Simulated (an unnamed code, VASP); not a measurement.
# Si3Ni4Ge (random alloy of the MnP-type NiSi-NiGe line, x = 0.25) in two plane-wave programs, part 2 of 2

Aim: how closely do two programs agree when they are given the same cell, functional and k mesh? Of the first pair: The structure shown is the start of the unnamed-code relaxation below; VASP solves that cell, so the two are compared at the walk's first step.

VASP 6.6.1 and the unnamed code.

So far: Set-up; the unnamed code: relaxation, PBE.

## Step 3: VASP: single point, PBE, start cell, pair 1

Level of this step: PBE, no spin polarisation; plane waves and PAW (Ni, Si, Ge_d) (VASP).

The same cell, functional, mesh and smearing now go to VASP, with its own data sets.

Lines of VASP's logs that name or quote its potential files are left out.

INCAR

```
SYSTEM = Si3Ni4Ge
PREC = Accurate
ENCUT = 520
EDIFF = 1E-06
NELM = 120
ISMEAR = -1
SIGMA = 0.1
LREAL = Auto
ALGO = Normal
GGA = PE
NBANDS = 312
LASPH = .TRUE.
LORBIT = 11
LWAVE = .FALSE.
LCHARG = .FALSE.
ISIF = 2
GGA_COMPAT = .FALSE.
KPAR = 8
```

POSCAR

```
Si3Ni4Ge
1.0
   10.4950000000      0.0000000000      0.0000000000
    0.0000000000      6.7550000000      0.0000000000
    0.0000000000      0.0000000000     11.3700000000
Ni Si Ge
32 24 8
Direct
    0.0070033349      0.1231828275      0.0928232190
    0.2440590758      0.3775573649      0.3397009675
    0.4994282992      0.3727461140      0.4068073879
    0.2534159123      0.1293264249      0.1526297274
    0.0056217246      0.1229755736      0.5935268250
    0.2443163411      0.3742116950      0.8446789798
    0.4947784659      0.3738267950      0.9050395778
    0.2522915674      0.1230051813      0.6562269129
    0.0041257742      0.6268245744      0.0942832014
    0.2454311577      0.8716210215      0.3431398417
    0.4957027156      0.8767431532      0.4077308707
    0.2556741305      0.6258475204      0.1578100264
    0.0042020010      0.6275943745      0.5943095866
    0.2422486899      0.8740932642      0.8452066843
    0.4965412101      0.8772612879      0.9058575198
    0.2535207242      0.6255514434      0.6569656992
    0.5032396379      0.1251369356      0.0926561126
    0.7474321105      0.3736787565      0.3459014952
    0.9968747022      0.3767579571      0.4043183817
    0.7542162935      0.1271946706      0.1545734389
    0.5038494521      0.1226943005      0.5959894459
    0.7498523106      0.3695040711      0.8459190853
    0.9991996189      0.3760029608      0.9041424802
    0.7555502620      0.1244559585      0.6551890941
    0.5049070986      0.6254034049      0.0938874230
    0.7472796570      0.8756920799      0.3449516271
    0.9955121486      0.8677868246      0.4080826737
    0.7580657456      0.6263064397      0.1560686016
    0.5080705098      0.6193930422      0.5926121372
    0.7478227727      0.8824870466      0.8433069481
    0.9961791329      0.8743301258      0.9085927880
    0.7533492139      0.6270170244      0.6556904134
    0.0888899476      0.1238638046      0.2952858399
    0.1583992377      0.3744929682      0.0417590150
    0.4105764650      0.3767283494      0.2047581354
    0.3416769890      0.1276683938      0.4575813544
    0.1619056694      0.3744337528      0.5417414248
    0.4090805145      0.3800148038      0.7067897977
    0.3382944259      0.1255662472      0.9603869833
    0.0880609814      0.6287046632      0.2942040457
    0.4126631729      0.8794966691      0.2105364996
    0.3368365889      0.6207253886      0.4558135444
    0.4127775131      0.8755440415      0.7060422164
    0.5889852311      0.1250925241      0.2908795075
    0.6610957599      0.3775129534      0.0417941953
    0.9111672225      0.3711028868      0.2066314864
    0.8364173416      0.1283197631      0.4574230431
    0.5871557885      0.1266321244      0.7946877748
    0.6593139590      0.3765358993      0.5412928760
    0.9120343020      0.3751443375      0.7063676341
    0.8393139590      0.1275647668      0.9580211082
    0.5892424964      0.6246484086      0.2933333333
    0.6583611243      0.8734715026      0.0415479332
    0.8391710338      0.6279200592      0.4570800352
    0.9115674131      0.8757068838      0.7071855761
    0.8393616008      0.6284381939      0.9573526825
    0.0873654121      0.1256846780      0.7962181179
    0.1599333016      0.8764470762      0.0431662269
    0.0898808957      0.6253441895      0.7921196130
    0.1612196284      0.8753663953      0.5452858399
    0.3382753692      0.6262472243      0.9568425682
    0.9109671272      0.8741228719      0.2075725594
    0.5870700333      0.6259363434      0.7941864556
    0.6629633159      0.8746706144      0.5422075638
```

KPOINTS

```
Automatic mesh
0
Gamma
2 3 2
0 0 0
```

PAW data sets: Ni, Si and Ge_d (PBE family, release 64).

The run is started by

```
mpirun -np 8 vasp_std
```

Numbers of over 12 decimals in the logs are rounded to 6 here.

What it wrote:

```text
[banner, memory and clock lines left out]
running    8 mpi-ranks, on    1 nodes
[...]
|                                                                             |
|           W    W    AA    RRRRR   N    N  II  N    N   GGGG   !!!           |
|           W    W   A  A   R    R  NN   N  II  NN   N  G    G  !!!           |
|           W    W  A    A  R    R  N N  N  II  N N  N  G       !!!           |
|           W WW W  AAAAAA  RRRRR   N  N N  II  N  N N  G  GGG   !            |
|           WW  WW  A    A  R   R   N   NN  II  N   NN  G    G                |
|           W    W  A    A  R    R  N    N  II  N    N   GGGG   !!!           |
|                                                                             |
|     For optimal performance we recommend to set                             |
|       NCORE = 2 up to number-of-cores-per-socket                            |
|     NCORE specifies how many cores store one orbital (NPAR=cpu/NCORE).      |
|     This setting can greatly improve the performance of VASP for DFT.       |
|     The default, NCORE=1 might be grossly inefficient on modern             |
|     multi-core architectures or massively parallel machines. Do your        |
|     Unfortunately you need to use the default for GW and RPA                |
|     calculations (for HF NCORE is supported but not extensively tested      |
|     yet).                                                                   |
|                                                                             |

 LDA part: xc-table for (Slater+PW92), standard interpolation
 POSCAR, INCAR and KPOINTS ok, starting setup
[...]
entering main loop
       N       E                     dE             d eps       ncg     rms          rms(c)
DAV:   1     0.666931549136E+04    0.66693E+04   -0.19298E+05  5536   0.306E+03
DAV:   2     0.120295019519E+04   -0.54664E+04   -0.52526E+04  4992   0.815E+02
DAV:   3    -0.197925830081E+03   -0.14009E+04   -0.13057E+04  4992   0.297E+02
DAV:   4    -0.405465194394E+03   -0.20754E+03   -0.19387E+03  5344   0.121E+02
[...]
DAV:  22    -0.369421638977E+03    0.26019E-05   -0.29044E-05  5224   0.416E-02    0.194E-02
DAV:  23    -0.369421641145E+03   -0.21680E-05   -0.10080E-05  6312   0.236E-02    0.138E-02
DAV:  24    -0.369421641019E+03    0.12651E-06   -0.48131E-06  4656   0.210E-02
   1 F= -.36942164E+03 E0= -.36916118E+03  d E =-.520928E+00
```

From OUTCAR (step 3):

```text
  Total        1.8909676      2.3401068     -2.5565866     -0.2214176     -0.3859674      0.3301228
  in kB        3.7586025      4.6513392     -5.0816274     -0.4401030     -0.7671723      0.6561722
  external PRESSURE =       1.1094381 kB  Pullay stress =       0.0000000 kB

 POSITION                                       TOTAL-FORCE (eV/Angst)
 -----------------------------------------------------------------------------------
      0.07350      0.83210      1.05540        -0.476022      0.737906      0.043813
      2.56140      2.55040      3.86240         0.240242     -0.219891      0.362082
      5.24150      2.51790      4.62540        -0.337251      0.075742     -0.301288
      2.65960      0.87360      1.73540         0.203544      0.203556      0.749434
      0.05900      0.83070      6.74840        -0.702418      0.458760     -0.238313
      2.56410      2.52780      9.60400         0.572971     -0.355145     -0.085316
      5.19270      2.52520     10.29030         0.092662     -0.536573      0.343192
      2.64780      0.83090      7.46130         0.738655      0.586014     -0.003462
      0.04330      4.23420      1.07200        -0.004728     -0.824185     -0.129707
      2.57580      5.88780      3.90150         0.285378      0.303687     -0.119656
      5.20240      5.92240      4.63590        -0.322941     -0.096943     -0.528419
      2.68330      4.22760      1.79430        -0.196120     -0.302045      0.401215
      0.04410      4.23940      6.75730        -0.562663     -0.460903     -0.288548
      2.54240      5.90450      9.61000         0.995823      0.551729     -0.606308
[...]
-----------------------------------------------------------------------------------
    total drift:                                0.007592      0.007310      0.010444

  FREE ENERGIE OF THE ION-ELECTRON SYSTEM (eV)
  ---------------------------------------------------
  free  energy   TOTEN  =      -369.4216410185 eV

  energy  without entropy=     -368.9007126726  energy(sigma->0) =     -369.16117685

[... 1 further part left out ...]
```

This run has no spin polarisation, so a moment on Ni, if there is one, isn't seen.

## Step 4: Differences

Known differences besides the potentials themselves: the data sets hold 784 valence electrons in the unnamed code (on its default PAW (the set named soft_2) files) and 528 in VASP; the cutoff is 420 eV in the unnamed code and 520 eV in VASP (PREC = Accurate, projectors in real space). Total energies have different zeros and are not compared.

Forces on 7 of the 64 atoms, those with the largest forces and the largest differences (eV/Å; atoms numbered as in POSCAR):

```csv
atom,"unnamed code x, y, z","VASP x, y, z"
Ni1,"-0.486, 0.734, 0.047","-0.476, 0.738, 0.044"
Ni8,"0.726, 0.582, -0.009","0.739, 0.586, -0.003"
Ni14,"1.004, 0.547, -0.600","0.996, 0.552, -0.606"
Ni16,"0.795, -0.416, -0.309","0.808, -0.419, -0.306"
Ni23,"-0.888, 0.179, 0.831","-0.902, 0.180, 0.837"
Ni29,"-0.966, 0.048, -0.267","-0.956, 0.046, -0.272"
Ni31,"-0.978, -0.062, -0.135","-0.993, -0.063, -0.131"
```

The forces differ by 5.1 meV/Å r.m.s., which is 1.5 % of the r.m.s. force of 0.345 eV/Å (both taken over all components).

## Step 5: unnamed code: relaxation, PBE

This run makes the geometry at which the two programs are then compared.

The structure compared here is the end of the unnamed-code relaxation.

This is the run of step 2 again, met here at its other cell.

## Step 6: VASP: single point, PBE, relaxed cell, pair 2

The same cell, functional, mesh and smearing now go to VASP, with its own data sets.

Edit INCAR of step 3 so:

```diff
@@ -2,3 +2,3 @@
 PREC = Accurate
-ENCUT = 520
+ENCUT = 600
 EDIFF = 1E-06
```

POSCAR

```
Si3Ni4Ge
1.0
   10.6118260000      0.0001260000      0.0004690000
    0.0000810000      6.6216500000      0.0006550000
    0.0005080000      0.0011020000     11.4747960000
Ni Si Ge
32 24 8
Direct
    0.0026500000      0.1416500000      0.0954000000
    0.2475000000      0.3748600000      0.3447200000
    0.4972200000      0.3750400000      0.4049100000
    0.2560600000      0.1334400000      0.1581800000
    0.9984200000      0.1324500000      0.5924300000
    0.2506300000      0.3671600000      0.8457700000
    0.4991100000      0.3587400000      0.9063500000
    0.2579000000      0.1340500000      0.6533400000
    0.0019100000      0.6091900000      0.0946600000
    0.2477600000      0.8759100000      0.3421800000
    0.4927700000      0.8757500000      0.4028200000
    0.2544800000      0.6171300000      0.1598500000
    0.9992200000      0.6181100000      0.5926500000
    0.2543200000      0.8841900000      0.8419700000
    0.5003000000      0.8923800000      0.9059900000
    0.2592200000      0.6163000000      0.6541300000
    0.5032500000      0.1242000000      0.0968400000
    0.7448500000      0.3753500000      0.3442400000
    0.9966500000      0.3751600000      0.4052900000
    0.7497700000      0.1324700000      0.1558700000
    0.5024000000      0.1329900000      0.5935900000
    0.7490200000      0.3683700000      0.8467000000
    0.9926300000      0.3769900000      0.9090500000
    0.7555500000      0.1338500000      0.6557700000
    0.5066100000      0.6268900000      0.0984000000
    0.7448200000      0.8755400000      0.3442100000
    0.9952900000      0.8755400000      0.4038300000
    0.7495300000      0.6183900000      0.1544400000
    0.4997200000      0.6178300000      0.5931000000
    0.7496000000      0.8829300000      0.8466100000
    0.9883900000      0.8733900000      0.9073600000
    0.7573400000      0.6164200000      0.6542100000
    0.0920700000      0.1277400000      0.2899800000
    0.1607200000      0.3743800000      0.0384600000
    0.4119600000      0.3761400000      0.2124400000
    0.3413200000      0.1277200000      0.4589100000
    0.1599300000      0.3755100000      0.5370300000
    0.4107900000      0.3723600000      0.7122200000
    0.3414700000      0.1260500000      0.9641500000
    0.0917700000      0.6230300000      0.2902000000
    0.4085900000      0.8747200000      0.2105300000
    0.3412700000      0.6230800000      0.4582200000
    0.4102400000      0.8784400000      0.7066700000
    0.5890000000      0.1245000000      0.2896000000
    0.6583700000      0.3736700000      0.0388700000
    0.9081000000      0.3757500000      0.2146400000
    0.8403300000      0.1269600000      0.4582800000
    0.5929100000      0.1257500000      0.7852400000
    0.6602100000      0.3761600000      0.5368000000
    0.9083600000      0.3755300000      0.7121100000
    0.8404400000      0.1270100000      0.9644900000
    0.5900700000      0.6263400000      0.2905000000
    0.6601300000      0.8774100000      0.0413300000
    0.8411500000      0.6237100000      0.4578400000
    0.9054300000      0.8750200000      0.7068600000
    0.8380600000      0.6237400000      0.9616900000
    0.0899600000      0.1239400000      0.7895800000
    0.1555900000      0.8759600000      0.0427300000
    0.0937800000      0.6267000000      0.7904500000
    0.1579900000      0.8750400000      0.5413300000
    0.3467800000      0.6254800000      0.9586400000
    0.9079500000      0.8750100000      0.2063200000
    0.5928400000      0.6257600000      0.7924500000
    0.6573100000      0.8741300000      0.5413300000
```

KPOINTS is that of step 3.

The run is started by

```
mpirun -np 8 vasp_std
```

What it wrote:

```text
[banner, memory and clock lines left out]
running    8 mpi-ranks, on    1 nodes
[...]
[... a notice as in an earlier step ...]

 LDA part: xc-table for (Slater+PW92), standard interpolation
 POSCAR, INCAR and KPOINTS ok, starting setup
[...]
entering main loop
       N       E                     dE             d eps       ncg     rms          rms(c)
DAV:   1     0.713298216283E+04    0.71330E+04   -0.21140E+05  5600   0.335E+03
DAV:   2     0.135225896910E+04   -0.57807E+04   -0.55427E+04  4992   0.897E+02
DAV:   3    -0.165629673684E+03   -0.15179E+04   -0.14201E+04  4992   0.321E+02
DAV:   4    -0.402987678102E+03   -0.23736E+03   -0.22059E+03  5272   0.133E+02
[...]
DAV:  21    -0.370552159731E+03    0.35985E-06   -0.50194E-05  5880   0.600E-02    0.248E-02
DAV:  22    -0.370552158147E+03    0.15835E-05   -0.25919E-05  5576   0.412E-02    0.112E-02
DAV:  23    -0.370552159014E+03   -0.86715E-06   -0.67697E-06  4304   0.119E-02
   1 F= -.37055216E+03 E0= -.37032585E+03  d E =-.452612E+00
```

OUTCAR, selected parts (step 6):

```text
  Total        0.3821541     -0.7504394      0.2163824      0.0091751      0.0087649     -0.0087048
  in kB        0.7593602     -1.4911622      0.4299631      0.0182315      0.0174163     -0.0172969
  external PRESSURE =      -0.1006130 kB  Pullay stress =       0.0000000 kB

 POSITION                                       TOTAL-FORCE (eV/Angst)
 -----------------------------------------------------------------------------------
      0.02818      0.93806      1.09479         0.008317      0.004416     -0.002283
      2.62663      2.48260      3.95595        -0.010800      0.001361     -0.002455
      5.27665      2.48389      4.64674        -0.005508      0.000599      0.001783
      2.71736      0.88380      1.81529         0.010319      0.003871      0.003113
     10.59537      0.87782      6.79857         0.004425      0.004151     -0.000812
      2.66010      2.43217      9.70540        -0.005169     -0.004522     -0.003405
      5.29696      2.37651     10.40065        -0.011294     -0.006910      0.000157
      2.73713      0.88838      7.49715         0.009844      0.002543     -0.001009
      0.02037      4.03395      1.08660         0.008355     -0.007833     -0.005300
      2.62943      5.80038      3.92714        -0.007803     -0.000257     -0.001060
      5.22947      5.79942      4.62308        -0.012733     -0.001915     -0.002933
      2.70063      4.08663      1.83477         0.009899     -0.001923      0.003706
     10.60390      4.09369      6.80141         0.004643     -0.002735     -0.001079
      2.69930      5.85576      9.66213        -0.005367      0.000958     -0.001765
[...]
-----------------------------------------------------------------------------------
    total drift:                               -0.003153      0.031408      0.020410

  FREE ENERGIE OF THE ION-ELECTRON SYSTEM (eV)
  ---------------------------------------------------
  free  energy   TOTEN  =      -370.5521590143 eV

  energy  without entropy=     -370.0995471663  energy(sigma->0) =     -370.32585309

[... 1 further part left out ...]
```

The run ends at a pressure of -0.01 GPa, with forces up to 0.017 eV/Å.

## Step 7: Differences

What differs besides the data sets and the points named for the pairs above, as far as they apply: the data sets hold 784 valence electrons in the unnamed code (on its default PAW (the set named soft_2) files) and 528 in VASP; the cutoff is 420 eV in the unnamed code and 600 eV in VASP (PREC = Accurate, projectors in real space). Total energies have different zeros and are not compared.

Compared:

```csv
quantity,unnamed code,VASP,difference
pressure (GPa),-0.02,-0.01,-0.01
```

The largest component of a force difference here is 18 meV/Å.

## Step 8: Summary of results

| Item | Value |
| --- | --- |
| r.m.s. force difference (single point, PBE, start cell, pair 1) | 1.5 % of the r.m.s. force |
| difference in pressure (single point, PBE, relaxed cell, pair 2) | -0.0088 GPa |

**Reading.** The r.m.s. force difference is 1.5 % of the r.m.s. force (single point, PBE, start cell, pair 1), within the 3 % picked in this series as the mark of a large difference. The data sets hold unlike numbers of valence electrons (784 in the unnamed code and 528 in VASP), so part of the differences may come from the potentials. Such differences can come from data sets, numerical settings and the points named under the comparisons, not from the functional's error against experiment.

[Lines on the potential files, build, host, timing and source positions are cut from VASP's logs without a mark.]

[Logs are printed without paths, hosts, clocks, repeated set-up lines and the standing remarks that a program may print on its own settings, such as how far it seeks lower states.]

[Hosts, paths, dates, database ids (printed as entryN), source tags and the programs' standing remarks are cut or masked in the printed files.]

[VASP runs that did not converge can be left out without a line of their own.]
